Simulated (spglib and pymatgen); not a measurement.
Space group Imma (No. 74); a = 5.187 Å, b = 5.314 Å, c = 7.370 Å, α = β = γ = 90.00°

```tsv
atom	site	symmetry	x	y	z
Zr	4e	mm2	0.0000	0.2500	0.1230
Cr	4d	.2/m.	0.2500	0.2500	0.7500
Mo	4b	2/m..	0.0000	0.0000	0.5000
```

Q: Decompose the zone-centre vibrations into irreducible representations and say which are IR or Raman active.

A: Point group mmm, 6 atoms in the primitive cell, 18 modes. Γ = Ag + B2g + B3g + 2Au + 5B1u + 4B2u + 4B3u. Acoustic: B1u + B2u + B3u. IR active: 4B1u + 3B2u + 3B3u. Raman active: Ag + B2g + B3g. Silent: 2Au. (Labels as in phonopy's character tables, standard setting.)

Q: Which tensor components does the point group allow?

A: 
```
Item                                                                                    Value
------------------------  -------------------------------------------------------------------
Point group                                                                               mmm
Centre of inversion                                                                       yes
Chiral (Sohncke) group                                                                     no
Spontaneous polarisation                                                            forbidden
Dielectric tensor                                       3 independent; non-zero ε11, ε22, ε33
Piezoelectric tensor                                                                 all zero
Elastic tensor            9 independent; non-zero C11, C12, C13, C22, C23, C33, C44, C55, C66
```

(Cartesian frame: a along x, b in the xy plane; Voigt indices.)

Structure: Materials Project mp-1215269, relaxed with DFT. Analysis: spglib and pymatgen, 0.01 Å.
